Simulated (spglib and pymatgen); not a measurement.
This cell was written in a non-standard basis with a shifted origin.

```yaml
crystal:
  lattice:
    - [15.60559, 1.58668, 11.29701]
    - [5.63968, -1.74162, 3.47978]
    - [1.78554, -2.98431, -2.04737]
  atoms:
    - { symbol: Ho, position: [0.58202, 0.65630, 0.43721] }
    - { symbol: Li, position: [0.08202, 0.65630, 0.43721] }
    - { symbol: Se, position: [0.83131, 0.65630, 0.43721] }
    - { symbol: Se, position: [0.33272, 0.65630, 0.43721] }
```

### Question
Determine the space group and list the independent atoms.

### Answer
Trigonal, point group -3m, Pearson symbol hR4; the primitive cell holds 4 atoms. Sites, in one of the equivalent choices of origin:

Space group R-3m, hexagonal axes (No. 166); a = 4.036 Å, b = 4.036 Å, c = 19.331 Å, α = 90.00°, β = 90.00°, γ = 120.00°

```json
[
 {"atom": "Li", "site": "3b", "symmetry": "-3m", "x": "0.0000", "y": "0.0000", "z": "0.5000"},
 {"atom": "Ho", "site": "3a", "symmetry": "-3m", "x": "0.0000", "y": "0.0000", "z": "0.0000"},
 {"atom": "Se", "site": "6c", "symmetry": "3m", "x": "0.0000", "y": "0.0000", "z": "0.2493"}
]
```

Coordinates from mp-15796 of the Materials Project (computed, not measured). Analysis: spglib and pymatgen, 0.01 Å.
